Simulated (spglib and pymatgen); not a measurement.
The cell below is in an arbitrary setting: basis, origin, orientation and order of atoms are not standard.

```cif
data_Cl4Se8Tl20
_chemical_formula_sum 'Cl4 Se8 Tl20'
_space_group_name_H-M_alt 'P 1'
_space_group_IT_number 1
_cell_length_a 15.62520
_cell_length_b 12.98980
_cell_length_c 12.28104
_cell_angle_alpha 90.000
_cell_angle_beta 113.141
_cell_angle_gamma 33.764
loop_
_space_group_symop_operation_xyz
  'x, y, z'
loop_
_atom_site_label
_atom_site_type_symbol
_atom_site_fract_x
_atom_site_fract_y
_atom_site_fract_z
_atom_site_occupancy
Cl1 Cl 0.24280 0.72070 0.34435 1
Cl2 Cl 0.24280 0.22070 0.34435 1
Cl3 Cl 0.24280 0.62946 0.84435 1
Cl4 Cl 0.24280 0.12946 0.84435 1
Se1 Se 0.74280 0.92508 0.18415 1
Se2 Se 0.06320 0.10468 0.50455 1
Se3 Se 0.74280 0.92508 0.50455 1
Se4 Se 0.06320 0.60468 0.00455 1
Se5 Se 0.74280 0.42508 0.00455 1
Se6 Se 0.42240 0.74548 0.18415 1
Se7 Se 0.74280 0.42508 0.68415 1
Se8 Se 0.42240 0.24548 0.68415 1
Tl1 Tl 0.03737 0.48513 0.47388 1
Tl2 Tl 0.24280 0.97020 0.34435 1
Tl3 Tl 0.44823 0.07427 0.21482 1
Tl4 Tl 0.77831 0.53495 0.50939 1
Tl5 Tl 0.77831 0.03495 0.71482 1
Tl6 Tl 0.70729 0.60597 0.17931 1
Tl7 Tl 0.70729 0.81521 0.67931 1
Tl8 Tl 0.24280 0.87996 0.84435 1
Tl9 Tl 0.03737 0.98513 0.00939 1
Tl10 Tl 0.44823 0.57427 0.67931 1
Tl11 Tl 0.44823 0.86503 0.71482 1
Tl12 Tl 0.70729 0.31521 0.47388 1
Tl13 Tl 0.24280 0.37996 0.84435 1
Tl14 Tl 0.77831 0.24419 0.21482 1
Tl15 Tl 0.24280 0.47020 0.34435 1
Tl16 Tl 0.03737 0.27589 0.97388 1
Tl17 Tl 0.70729 0.10597 0.97388 1
Tl18 Tl 0.44823 0.36503 0.17931 1
Tl19 Tl 0.77831 0.74419 0.00939 1
Tl20 Tl 0.03737 0.77589 0.50939 1
```

Question: What is the symmetry of this crystal? Give space group, standard cell and sites.

Answer: Tetragonal, point group 4/mmm, Pearson symbol tP32; the primitive cell holds 32 atoms. Sites, in one of the equivalent choices of origin:

Space group P4/ncc, origin choice 1 (No. 130); a = b = 8.684 Å, c = 12.990 Å, α = β = γ = 90.00°

```
atom  site  symmetry       x       y       z
----  ----  --------  ------  ------  ------
Tl     16g         1  0.3705  0.3350  0.1046
Tl      4c       4..  0.0000  0.5000  0.2049
Se      8f       ..2  0.1602  0.1602  0.2500
Cl      4c       4..  0.5000  0.0000  0.0456
```

Structure: Materials Project mp-28920, relaxed with DFT. (spglib and pymatgen; tolerance 0.01 Å.)
